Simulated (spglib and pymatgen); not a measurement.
Lu$_{5}$Bi$_{3}$: orthorhombic, a = 8.0605 Å, b = 9.2847 Å, c = 11.7286 Å, α = 90.00°, β = 90.00°, γ = 90.00°.

Q: Compute d for (213) and (013) and their interplanar angle.

A: d(213) = 2.686 Å, d(013) = 3.603 Å, angle between normals 41.8°; both lie in the zone [0 -3 1].

Q: Give the spacings of the planes (3 -2 1) and (1 2 -2) and the angle between them.

A: d(3 -2 1) = 2.281 Å, d(1 2 -2) = 3.317 Å, angle between normals 96.4°; both lie in the zone [278].

Q: Compute d for (-1 2 3) and (2 -1 3) and their interplanar angle.

A: d(-1 2 3) = 2.804 Å, d(2 -1 3) = 2.686 Å, angle between normals 85.1°; both lie in the zone [3 3 -1].

Coordinates from mp-1210607 of the Materials Project (computed, not measured). By spglib and pymatgen, symprec 0.01 Å.
